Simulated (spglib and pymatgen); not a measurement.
CoGeTe: one structure

```cif
data_Co8Ge8Te8
_chemical_formula_sum 'Co8 Ge8 Te8'
_space_group_name_H-M_alt 'Pbca'
_space_group_IT_number 61
_space_group_name_Hall '-P 2ac 2ab'
_cell_length_a 6.16585
_cell_length_b 6.20896
_cell_length_c 11.11329
_cell_angle_alpha 90.000
_cell_angle_beta 90.000
_cell_angle_gamma 90.000
loop_
_space_group_symop_operation_xyz
  'x, y, z'
  '-x, -y, -z'
  '-x+1/2, -y, z+1/2'
  'x+1/2, y, -z+1/2'
  'x+1/2, -y+1/2, -z'
  '-x+1/2, y+1/2, z'
  '-x, y+1/2, -z+1/2'
  'x, -y+1/2, z+1/2'
loop_
_atom_site_label
_atom_site_type_symbol
_atom_site_symmetry_multiplicity
_atom_site_Wyckoff_symbol
_atom_site_fract_x
_atom_site_fract_y
_atom_site_fract_z
_atom_site_occupancy
Co1 Co 8 c 0.00028 0.11013 0.38900 1
Ge1 Ge 8 c 0.16319 0.27428 0.06850 1
Te1 Te 8 c 0.11820 0.49006 0.32480 1
```

Compute the powder pattern for Mo Kα radiation (λ = 0.71073 Å).

Simulated powder pattern, Mo Kα, λ = 0.71073 Å (kinematic, ideal powder, no thermal factors, no anomalous dispersion; the 30 strongest lines at most, above 1 %, up to 2θ = 45°):

```tsv
2θ (°)	d (Å)	I/Imax (%)	hkl
13.15	3.104	11	(020)
14.44	2.827	40	(113)
14.70	2.778	25	(004)
14.79	2.761	23	(210)
15.07	2.710	55	(022)
15.24	2.680	100	(211)
16.13	2.533	69	(104)
16.47	2.481	82	(122)
20.66	1.982	43	(115)
21.20	1.932	20	(131)
21.31	1.922	11	(311)
21.75	1.884	12	(223)
22.15	1.850	25	(132)
22.26	1.841	23	(312)
23.65	1.734	23	(133)+(125)
23.69	1.731	14	(215)
23.76	1.726	23	(313)
24.16	1.698	20	(231)
25.07	1.638	13	(322)
25.72	1.597	15	(314)
25.82	1.591	27	(026)
28.20	1.459	11	(324)
29.93	1.376	17	(217)
30.31	1.359	13	(235)
30.76	1.340	11	(422)
31.15	1.324	17	(144)
34.80	1.188	10	(119)
36.14	1.146	14	(251)+(336)
37.45	1.107	13	(426)
37.92	1.094	11	(440)+(1 0 10)
```

Structure: Materials Project mp-3715, relaxed with DFT. Worked out with spglib and pymatgen to 0.01 Å.
